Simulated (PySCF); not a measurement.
Gas-phase reaction: 2 SiH2 + 2 H = Si2H6

Method: PySCF energies plus ideal-gas RRHO corrections (1 bar). † marks an energy on the PBE0/def2-TZVP geometry and frequencies. MP2 and CCSD(T) freeze the core. Open shells (unrestricted): H (multiplicity 2); the rest are closed-shell singlets. MP2 isn't extrapolated to the basis-set limit; its ΔH°(298 K) is -864.9 kJ in def2-SVP and -893.6 kJ in def2-TZVPP. CCSD(T) isn't extrapolated to the basis-set limit; its ΔH°(298 K) is -855.4 kJ in def2-SVP and -886.3 kJ in def2-TZVPP. The harmonic model lacks anharmonicity and excited electronic states, which grow with temperature; levels with a mode under 35 cm⁻¹ are left out. Internal rotation in Si2H6 is treated as a harmonic vibration of one conformer, which makes the entropy rough.

ΔH° and ΔS° at 298 K: BLYP/def2-TZVP† -856 kJ, -370 J/K; CCSD(T)/def2-SVP† -855 kJ, -370 J/K; MP2/def2-SVP† -865 kJ, -370 J/K; PBE0/def2-QZVP† -906 kJ, -370 J/K; PBE0/def2-SVP† -903 kJ, -370 J/K.

**Question.** With the heat capacities included, give log10 K (1 bar) at 500, 800, 1000, 1400, 1600 K from BLYP/def2-TZVP†, CCSD(T)/def2-SVP†, MP2/def2-SVP†, PBE0/def2-QZVP†, PBE0/def2-SVP†.

**Answer.** 
```
T (K)  BLYP/def2-TZVP†  CCSD(T)/def2-SVP†  MP2/def2-SVP†  PBE0/def2-QZVP†  PBE0/def2-SVP†
-----  ---------------  -----------------  -------------  ---------------  --------------
500               70.0               69.9           70.9             75.2            74.8
800               36.2               36.2           36.8             39.5            39.3
1000              25.0               25.0           25.5             27.6            27.4
1400              12.2               12.2           12.5             14.1            13.9
1600               8.2                8.2            8.5              9.8             9.7
```
